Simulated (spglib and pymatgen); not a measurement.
## Ce$_{5}$NiPb$_{3}$ in P6₃/mcm

Space group P6₃/mcm (No. 193); a = 9.6061 Å, b = 9.6061 Å, c = 6.4198 Å, α = 90.00°, β = 90.00°, γ = 120.00°

```tsv
atom	site	symmetry	x	y	z
Ce	6g	m2m	0.2385	0.2385	0.7500
Ce	4d	3.2	0.3333	0.6667	0.0000
Ni	2b	-3.m	0.0000	0.0000	0.0000
Pb	6g	m2m	0.3954	0.3954	0.2500
```

All Ni atoms are moved by 0.15 Å along [100], the rest is kept.

Question: What space group results, and how do the sites split?

Answer: Orthorhombic, point group mm2 (order 4, from 24), Pearson symbol oS36. Sites in one of the equivalent settings:

Space group Amm2 (No. 38); a = 6.4198 Å, b = 16.6382 Å, c = 9.6061 Å, α = β = γ = 90.00°

| atom | site | symmetry | x | y | z |
|---|---|---|---|---|---|
| Ce | 2b | mm2 | 0.5000 | 0.5000 | 0.7385 |
| Ce | 2a | mm2 | 0.0000 | 0.0000 | 0.7615 |
| Ce | 4d | m.. | 0.0000 | 0.1193 | 0.1193 |
| Ce | 4e | m.. | 0.5000 | 0.3807 | 0.3807 |
| Ce | 8f | 1 | 0.2500 | 0.3333 | 0.0000 |
| Ni | 4c | .m. | 0.2500 | 0.0000 | 0.0156 |
| Pb | 2a | mm2 | 0.0000 | 0.0000 | 0.3954 |
| Pb | 2b | mm2 | 0.5000 | 0.5000 | 0.1046 |
| Pb | 4e | m.. | 0.5000 | 0.1977 | 0.1977 |
| Pb | 4d | m.. | 0.0000 | 0.3023 | 0.3023 |

Coordinates from mp-640447 of the Materials Project (computed, not measured). (spglib and pymatgen; tolerance 0.01 Å.)
